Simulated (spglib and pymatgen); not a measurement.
## MgI₂ in P-3m1

Space group P-3m1 (No. 164); a = b = 4.196 Å, c = 7.106 Å, α = β = 90.00°, γ = 120.00°

```csv
atom,site,symmetry,x,y,z
Mg,1a,-3m.,0.0000,0.0000,0.0000
I,2d,3m.,0.3333,0.6667,0.2341
```

In a 2×2×2 supercell of the conventional cell, repeated periodically, the Mg atom at (0.0000, 0.0000, 0.0000) of the first cell is replaced by Sc; no atom relaxes.

Question: Give the symmetry of the changed crystal and its independent sites.

Answer: Trigonal, point group -3m (order 12, from 12), Pearson symbol hP24. Sites in one of the equivalent settings:

Space group P-3m1 (No. 164); a = b = 8.3914 Å, c = 14.2115 Å, α = β = 90.00°, γ = 120.00°

```json
[
 {"atom": "Sc", "site": "1a", "symmetry": "-3m.", "x": "0.0000", "y": "0.0000", "z": "0.0000"},
 {"atom": "Mg", "site": "1b", "symmetry": "-3m.", "x": "0.0000", "y": "0.0000", "z": "0.5000"},
 {"atom": "Mg", "site": "3e", "symmetry": ".2/m.", "x": "0.0000", "y": "0.5000", "z": "0.0000"},
 {"atom": "Mg", "site": "3f", "symmetry": ".2/m.", "x": "0.5000", "y": "0.5000", "z": "0.5000"},
 {"atom": "I", "site": "6i", "symmetry": ".m.", "x": "0.1667", "y": "0.3333", "z": "0.1170"},
 {"atom": "I", "site": "6i", "symmetry": ".m.", "x": "0.3333", "y": "0.1667", "z": "0.3830"},
 {"atom": "I", "site": "2d", "symmetry": "3m.", "x": "0.6667", "y": "0.3333", "z": "0.1170"},
 {"atom": "I", "site": "2d", "symmetry": "3m.", "x": "0.3333", "y": "0.6667", "z": "0.3830"}
]
```

Coordinates from mp-23205 of the Materials Project (computed, not measured). Analysis: spglib and pymatgen, 0.01 Å.
